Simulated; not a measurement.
Job for C₂H₃BF₂O, SMILES FB1OC[C@H]1F, PBE0/def2-SVPD. Geometry: B3LYP-D3(BJ)/def2-SVP. The structure was generated by enumeration; whether it is a known compound was not checked.

Input for the program:
```yaml
crystal:
  periodic: [false, false, false]
  atoms:
    - {symbol: F, position_ang: [2.00031734, -0.26767446, 0.35679747]}
    - {symbol: B, position_ang: [0.72735568, -0.31644515, 0.03272104]}
    - {symbol: O, position_ang: [-0.06592892, -1.41990348, 0.05545233]}
    - {symbol: C, position_ang: [-1.23731595, -0.61549703, -0.31433350]}
    - {symbol: C, position_ang: [-0.41593459, 0.68212235, -0.47372325]}
    - {symbol: F, position_ang: [-0.79618912, 1.72188802, 0.34763450]}
    - {symbol: H, position_ang: [-1.71040717, -1.02275147, -1.22054419]}
    - {symbol: H, position_ang: [-1.95826192, -0.56783130, 0.51523139]}
    - {symbol: H, position_ang: [-0.35832863, 1.04436243, -1.51345841]}
basis:
  gaussian:
    orbitals: def2-SVPD
hamiltonian:
  xc: {name: PBE0}
```

Output:

```
WARN dft: RAYON_NUM_THREADS=1 ignored (pool sized by the plan → 1); use --threads N
Functional definition: PBE0
integrals: 0.08 GiB planned
1244 factors; their error is unknown
mean field: 0.69 GiB planned
mean field evaluation 1: about -10259.6379 eV, gradient 4.8e1 eV
mean field evaluation 2: about -10255.7842 eV, gradient 6.8e1 eV
mean field evaluation 4: about -10263.8475 eV, gradient 2.8e0 eV
mean field evaluation 8: about -10263.8570 eV, gradient 4.8e-2 eV
mean field evaluation 16: about -10263.8733 eV, gradient 5.6e-5 eV
mean field -10263.87333189 eV, -377.1903878436 hartree, gradient 5.6e-5 eV, S^2 0.000000; 0 other end points of the search recorded, 0 dependent functions left out
reference -10263.87336802 eV, -377.1903891713 hartree; 23, 23 occupied and 130, 130 virtual orbitals, 1244 factors
Total energy: -10263.87336802 eV, -377.1903891713 hartree
```

The run converged.
